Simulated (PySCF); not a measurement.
Gas-phase reaction: 5 HF + 2 C3H4 (allene) + 2 C2HF5 ⇌ 5 CH3CF3

Method: PySCF energies plus ideal-gas RRHO corrections (1 bar). † marks an energy on the PBE0/def2-TZVP geometry and frequencies; other levels use their own. MP2 and CCSD(T) freeze the core. 6-31G* has spherical d functions here. All species are closed-shell singlets. B3LYP is the form with VWN-RPA correlation. MP2 isn't extrapolated to the basis-set limit. CCSD(T) isn't extrapolated to the basis-set limit.

```csv
level,"ΔH°(298 K), kJ"
B3LYP/6-31G*,-865
CCSD(T)/def2-SVP†,?
HF/6-31G*,-833
M06-2X/def2-TZVP†,-625
MP2/def2-SVP†,?
MP2/def2-TZVPP†,-565
PBE/def2-SVP,-794
r2SCAN/def2-TZVP†,?
LDA/def2-TZVP†,?
ωB97M-V/def2-TZVP†,-639
```

Question: Complete the blanks.

Answer: 
- CCSD(T)/def2-SVP†, ΔH°(298 K), kJ: -689
- MP2/def2-SVP†, ΔH°(298 K), kJ: -704
- r2SCAN/def2-TZVP†, ΔH°(298 K), kJ: -661
- LDA/def2-TZVP†, ΔH°(298 K), kJ: -768
